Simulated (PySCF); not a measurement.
Gas-phase reaction: BH2F + 2 ClF = BHCl2 + 2 F + HF

Computed with PySCF and rigid-rotor harmonic-oscillator thermochemistry at 1 bar. † marks an energy on the PBE0/def2-TZVP geometry and frequencies; other levels use their own. CCSD(T) freezes the core. 6-31G* has spherical d functions here. Open shells (unrestricted): F (multiplicity 2, electronic degeneracy 6); the rest are closed-shell singlets. Spin-orbit splitting is ignored; it lowers the true energy and changes the entropy of F. B3LYP is the form with VWN-RPA correlation. BH2F: computed as isolated molecules; such fragments, hydroxides, amides, oligomers or adducts are transient or little studied in the gas. CCSD(T) isn't extrapolated to the basis-set limit; its ΔH°(298 K) is -25.3 kJ in def2-SVP and 28.8 kJ in def2-TZVPP. The harmonic model lacks anharmonicity and excited electronic states, which grow with temperature; levels with a mode under 35 cm⁻¹ are left out.

ΔH° and ΔS° at 298 K: B3LYP/6-31G* 106 kJ, 104 J/K; CCSD(T)/def2-TZVPP† 29 kJ, 105 J/K; HF/def2-TZVP† -211 kJ, 105 J/K; M06-2X/def2-TZVP† 63 kJ, 105 J/K; PBE/def2-SVP 112 kJ, 104 J/K; PBE0/def2-SVP† 15 kJ, 105 J/K.

Problem. With the heat capacities included, give log10 K (1 bar) at 600, 1000, 1200, 1400, 1600 K from B3LYP/6-31G*, CCSD(T)/def2-TZVPP†, HF/def2-TZVP†, M06-2X/def2-TZVP†, PBE/def2-SVP, PBE0/def2-SVP†.

Solution. 
| T (K) | B3LYP/6-31G* | CCSD(T)/def2-TZVPP† | HF/def2-TZVP† | M06-2X/def2-TZVP† | PBE/def2-SVP | PBE0/def2-SVP† |
|---|---|---|---|---|---|---|
| 600 | -3.7 | 3.2 | 24.1 | 0.2 | -4.1 | 4.4 |
| 1000 | 0.3 | 4.4 | 16.9 | 2.6 | 0.0 | 5.1 |
| 1200 | 1.3 | 4.7 | 15.2 | 3.2 | 1.0 | 5.3 |
| 1400 | 2.0 | 5.0 | 13.9 | 3.7 | 1.8 | 5.5 |
| 1600 | 2.6 | 5.1 | 13.0 | 4.0 | 2.3 | 5.6 |
